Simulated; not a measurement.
An input for the program (SnPHO3 (Cc)):

```yaml
crystal:
  lattice:
    - [3.53785, -6.1734, 0.0]
    - [3.53785, 6.1734, 0.0]
    - [-2.4064519505, 0.0, 4.0161146174]
  atoms:
    - { symbol: Sn, position: [0.0346348397, 0.7576168482, 0.9413116492] }
    - { symbol: Sn, position: [0.7576168482, 0.0346348397, 0.4413116492] }
    - { symbol: H, position: [0.4125363365, 0.3019608886, 0.896928282] }
    - { symbol: H, position: [0.3019608886, 0.4125363365, 0.396928282] }
    - { symbol: P, position: [0.6386177545, 0.3656956079, 0.108934328] }
    - { symbol: P, position: [0.3656956079, 0.6386177545, 0.608934328] }
    - { symbol: O, position: [0.762687513, 0.6070401173, 0.4190579079] }
    - { symbol: O, position: [0.6070401173, 0.762687513, 0.9190579079] }
    - { symbol: O, position: [0.5656347291, 0.1431609431, 0.173991049] }
    - { symbol: O, position: [0.1431609431, 0.5656347291, 0.673991049] }
    - { symbol: O, position: [0.7922713772, 0.3988630448, 0.916646784] }
    - { symbol: O, position: [0.3988630448, 0.7922713772, 0.416646784] }
kpoints:
  mp_grid: { grid: [2, 2, 4] }
hamiltonian:
  xc: pbe
  pseudopotentials: { kind: paw, paw: { folder: soft_1 } }
scf:
  occupations: { method: fixed }
gw:
  n_empty_bands: 398
  ecut_chi: 100
  qp_bands: [v4, c4]
  qp_kpoints: band_edges
  screening: { model: contour_deformation }
  ecutfock_ratio: 2
```

```sh
dft run input.yaml --threads 2 --pin off --max-ram 92160MiB --backend cuda --events-out ev --progress --plain --runs-dir out --devices 1 --max-vram 13GiB
```

**Question.** How long will it take on 1 × NVIDIA H100 80GB HBM3 (shared by 6 runs) with 2 threads of AMD EPYC 7R13 (Zen 3), shared host, and how much memory?

It took 19 s; on shared hardware allow 9.7 s to 39 s. Peak host memory was 1.5 GiB. The sizes that set the cost: 3423 plane waves a state, 9 irreducible k points, 436 bands summed, 389 plane waves in the screening and 11 SCF cycles.

The screening grows as filled bands × empty bands × pairs of k points, times the square of the screening basis for the matrix.

[Paths, hosts, dates, memory and timing lines, banners, echoed tables and standing remarks are left out of the program output.]

[Logs are printed without paths, hosts, clocks, repeated set-up lines and the standing remarks that a program may print on its own settings, such as how far it seeks lower states.]

[Runs of the session that timed out or met a known fault of the program may be left out.]

[Cells called generated may have been cut or substituted from an entry of the Crystallography Open Database or the Materials Project.]

[Hosts, paths, dates, database ids (printed as entryN), source tags and the programs' standing remarks are cut or masked in the printed files.]
